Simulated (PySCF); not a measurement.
Gas-phase reaction: SiH2(NH2)2 + 2 H → 2 NH2 + SiH4

Energies from PySCF, thermal terms from the rigid-rotor harmonic-oscillator model, ideal gas at 1 bar. † marks an energy on the PBE0/def2-TZVP geometry and frequencies; other levels use their own. MP2 and CCSD(T) freeze the core. 6-31G* has spherical d functions here. Open shells (unrestricted): H (multiplicity 2), NH2 (multiplicity 2); the rest are closed-shell singlets. No R ln 2 is added for the mirror-image form of SiH2(NH2)2. SiH2(NH2)2: computed as isolated molecules; such fragments, hydroxides, amides, oligomers or adducts are transient or little studied in the gas. MP2 isn't extrapolated to the basis-set limit; its ΔH°(298 K) is 144.9 kJ in def2-SVP and 170.0 kJ in def2-TZVPP. CCSD(T) isn't extrapolated to the basis-set limit; its ΔH°(298 K) is 76.3 kJ in def2-SVP and 98.7 kJ in def2-TZVPP. The harmonic model lacks anharmonicity and excited electronic states, which grow with temperature; levels with a mode under 35 cm⁻¹ are left out. Internal rotation in SiH2(NH2)2 is treated as a harmonic vibration of one conformer, which makes the entropy rough.

| level | ΔE electronic, kJ | ΔH°(298 K), kJ | ΔS°(298 K), J/K | ΔG°(1200 K), kJ |
|---|---|---|---|---|
| BLYP/def2-TZVP† | 71 | 72 | 75 | 4 |
| CCSD(T)/def2-TZVPP† | 98 | 99 | 75 | 31 |
| HF/6-31G* | 19 | 22 | 77 | -49 |
| HF/def2-TZVP† | 38 | 39 | 75 | -28 |
| MP2/def2-SVP† | 144 | 145 | 75 | 77 |
| PBE0/def2-QZVP† | 113 | 114 | 75 | 47 |
| PBE0/def2-SVP† | 110 | 111 | 75 | 44 |
| r2SCAN/def2-TZVP† | 95 | 96 | 75 | 29 |
| ωB97M-V/def2-TZVP† | 121 | 123 | 75 | 55 |
| ωB97X-V/def2-TZVP† | 113 | 115 | 75 | 47 |
ΔH° is lowest at HF/6-31G* and highest at MP2/def2-SVP†. No reference value is set beside these.
